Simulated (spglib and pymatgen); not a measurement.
**Ba2LaIrO6: a form to analyse**

```yaml
crystal:
  lattice:
    - [3.06453, 1.76931, 4.96044]
    - [-3.06453, 1.76931, 4.96044]
    - [0.00000, -3.53862, 4.96044]
  atoms:
    - { symbol: Ba, position: [0.25126, 0.25126, 0.25126] }
    - { symbol: Ba, position: [0.74874, 0.74874, 0.74874] }
    - { symbol: La, position: [0.00000, 0.00000, 0.00000] }
    - { symbol: Ir, position: [0.50000, 0.50000, 0.50000] }
    - { symbol: O, position: [0.23774, 0.30477, 0.72656] }
    - { symbol: O, position: [0.76226, 0.69523, 0.27344] }
    - { symbol: O, position: [0.72656, 0.23774, 0.30477] }
    - { symbol: O, position: [0.27344, 0.76226, 0.69523] }
    - { symbol: O, position: [0.30477, 0.72656, 0.23774] }
    - { symbol: O, position: [0.69523, 0.27344, 0.76226] }
```

Q: Give the reciprocal lattice vectors (with 2π) and the volume of the Brillouin zone.

A: rows in 1/Å:
```
 1.0251   0.5919   0.4222
-1.0251   0.5919   0.4222
 0.0000  -1.1837   0.4222
```

Zone volume 1.537 Å⁻³.

Q: How many irreducible k-points remain of a Γ-centred 5×5×5 mesh, with time reversal?

A: 23 of 125.

Q: Give a standard band path and its points in this reciprocal basis.

A: This is not unique; one that fits is the path of Hinuma et al. (seekpath, lattice type hR1): Γ–T, T–H_2, H_0–L, L–Γ, Γ–S_0, S_2–F, F–Γ.

```tsv
point	k1	k2	k3
Γ	0.0000	0.0000	0.0000
T	0.5000	0.5000	0.5000
H_2	0.7485	0.2515	0.5000
H_0	0.5000	-0.2515	0.2515
L	0.5000	0.0000	0.0000
S_0	0.3757	-0.3757	0.0000
S_2	0.6243	0.0000	0.3757
F	0.5000	0.0000	0.5000
```

Coordinates from mp-550081 of the Materials Project (computed, not measured). By spglib and pymatgen, symprec 0.01 Å.
